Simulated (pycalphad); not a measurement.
An equivalent pycalphad script:

```python
from pycalphad import Database, equilibrium, calculate, variables as v
import numpy as np
db = Database('COST507.tdb')
comps = ['CU', 'NI', 'VA']
phases = ['FCC_A1', 'LIQUID']
eq = equilibrium(db, comps, phases, {v.X('NI'): 0.006, v.T: np.arange(1950, 499, -50), v.P: 101325, v.N: 1}, output=['HM', 'SM'])
```

Computed with pycalphad from the COST 507 light-alloy database (1999), at 1 atm. These are 1990s assessments: newer ones move some temperatures and phases. Phase fractions are per mole of atoms. Diffusion is slow at the low end, where real alloys seldom reach equilibrium.

Results at three of the temperatures:

```
T = 1300.00 K, P = 101325 Pa, N = 1 mol of atoms
G = -67381 J/mol, H = 27639 J/mol, S = 73.09 J/(mol K)  (SER reference)
chemical potentials (J/mol): Cu -67125, Ni -109779
phase             fraction      x(Cu)      x(Ni)
FCC_A1              1.0000     0.9940     0.0060
```

```
T = 1100.00 K, P = 101325 Pa, N = 1 mol of atoms
G = -53241 J/mol, H = 21775 J/mol, S = 68.20 J/(mol K)  (SER reference)
chemical potentials (J/mol): Cu -53033, Ni -87641
phase             fraction      x(Cu)      x(Ni)
FCC_A1              1.0000     0.9940     0.0060
```

```
T = 600.00 K, P = 101325 Pa, N = 1 mol of atoms
G = -22988 J/mol, H = 7821 J/mol, S = 51.35 J/(mol K)  (SER reference)
chemical potentials (J/mol): Cu -22897, Ni -37951
phase             fraction      x(Cu)      x(Ni)
FCC_A1              1.0000     0.9940     0.0060
```

Changes of the phase set, refined by bisection:

| T (K) | phases above | phases below |
|---|---|---|
| 1361.5 | liquid | fcc + liquid |
| 1360.2 | fcc + liquid | fcc |

FCC_A1 is fcc.
